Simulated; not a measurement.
Input file for the program: R-CCSD(T)/aug-cc-pV(D+d)Z on CH4O (SMILES CO) with ghost functions, monomers drawn apart or pushed together. Files ending in .json are basis or fitting sets from the Basis Set Exchange.

Input for the program:
```yaml
crystal:
  periodic: [false, false, false]
  atoms:
    - {symbol: C, position_ang: [-0.15693120, -0.93661236, 5.64556944]}
    - {symbol: O, position_ang: [-0.50298044, 0.38530481, 5.27255544]}
    - {symbol: H, position_ang: [-0.75563394, -1.68808516, 5.11669848]}
    - {symbol: H, position_ang: [-0.35563884, -1.03302490, 6.71267680]}
    - {symbol: H, position_ang: [0.90433881, -1.15301334, 5.47342028]}
    - {symbol: H, position_ang: [-0.35564389, 0.47699176, 4.32137079]}
basis:
  gaussian:
    orbitals: aug-cc-pV_D+d_Z.json
    ghost_atoms:
      - {symbol: P, position_ang: [-0.15490341, 0.32333647, 0.75781657]}
      - {symbol: H, position_ang: [-0.75203740, -0.80812252, 0.15114797]}
      - {symbol: H, position_ang: [-0.80977409, 1.25746452, -0.08037512]}
      - {symbol: H, position_ang: [1.01898219, 0.26709143, -0.03168653]}
magnetization: {spin_polarized: false}
correlation: {method: ccsd_t, electrons: outside_noble_gas}
scf: {lower_state_search: off}
```

It printed:

```
WARN dft: RAYON_NUM_THREADS=2 ignored (pool sized by the plan → 2); use --threads N
Functional definition: HF
these checks for a lower state are left out or cut short: stability, starts, cluster_reference, orbital_swaps, neighbouring_geometries, increment
integrals: 0.31 GiB planned
1220 factors; integrals over basis functions are off by at most 1.0e-3 eV
mean field: 0.30 GiB planned
mean field evaluation 1: about -3129.0674 eV, gradient 3.0e1 eV
mean field evaluation 2: about -3129.0676 eV, gradient 3.0e1 eV
mean field evaluation 4: about -3130.9568 eV, gradient 2.7e0 eV
mean field evaluation 8: about -3130.9781 eV, gradient 1.1e-4 eV
mean field -3130.97812675 eV, -115.0613239049 hartree, gradient 1.1e-6 eV, S^2 0.000000; 0 other end points of the search recorded, 0 dependent functions left out
2 core orbitals not correlated
reference -3130.97812675 eV, -115.0613239049 hartree; 7, 7 occupied and 132, 132 virtual orbitals, 1220 factors
second order -9.80867977 eV of doubles, -0.00000000 eV of singles
coupled cluster: 0.91 GiB planned
cycle   1  -10.13984164 eV  change   -3.3e-1 eV  update   6.8e-2
cycle   2  -10.38348768 eV  change   -2.4e-1 eV  update   1.9e-2
cycle   3  -10.44482148 eV  change   -6.1e-2 eV  update   9.1e-3
cycle   4  -10.44272195 eV  change    2.1e-3 eV  update   1.9e-3
cycle   5  -10.44263815 eV  change    8.4e-5 eV  update   7.0e-4
cycle   6  -10.44289006 eV  change   -2.5e-4 eV  update   2.3e-4
cycle   7  -10.44282479 eV  change    6.5e-5 eV  update   7.8e-5
cycle   8  -10.44279811 eV  change    2.7e-5 eV  update   2.8e-5
cycle   9  -10.44280020 eV  change   -2.1e-6 eV  update   1.1e-5
perturbative correction -0.28517001 eV, -0.0104798047 hartree
Total energy: -3141.70609697 eV, -115.4555695386 hartree
Checks for a lower state left out: stability, starts, cluster_reference, orbital_swaps, neighbouring_geometries, increment
```

The run converged.

Cost: roughly 21 core-seconds.
